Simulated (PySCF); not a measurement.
Gas-phase reaction: 2 PH ⇌ PH2 + P

Computed with PySCF (xtb for GFN2) and rigid-rotor harmonic-oscillator thermochemistry at 1 bar. † marks an energy on the PBE0/def2-TZVP geometry and frequencies; other levels use their own. MP2 and CCSD(T) freeze the core. Open shells (unrestricted): PH (multiplicity 3), PH2 (multiplicity 2), P (multiplicity 4). GFN2 has no spin-polarisation term. B3LYP is the form with VWN-RPA correlation. PH2: computed as isolated molecules; such fragments, hydroxides, amides, oligomers or adducts are transient or little studied in the gas. MP2 isn't extrapolated to the basis-set limit. CCSD(T) isn't extrapolated to the basis-set limit.

| level | ΔH°(298 K), kJ |
|---|---|
| B3LYP/def2-TZVP† | … |
| CCSD(T)/def2-TZVPP† | -27 |
| GFN2-xTB | … |
| HF/def2-TZVP† | … |
| MP2/def2-TZVPP† | -36 |
| PBE/def2-TZVP† | … |
| PBE0/def2-QZVP† | -15 |
| PBE0/def2-SVP† | -16 |
| LDA/def2-TZVP† | -21 |
| ωB97X-V/def2-TZVP† | -18 |

### Question
Fill in the missing entries.

### Answer

- B3LYP/def2-TZVP†, ΔH°(298 K), kJ: -13
- GFN2-xTB, ΔH°(298 K), kJ: 2
- HF/def2-TZVP†, ΔH°(298 K), kJ: -15
- PBE/def2-TZVP†, ΔH°(298 K), kJ: -15
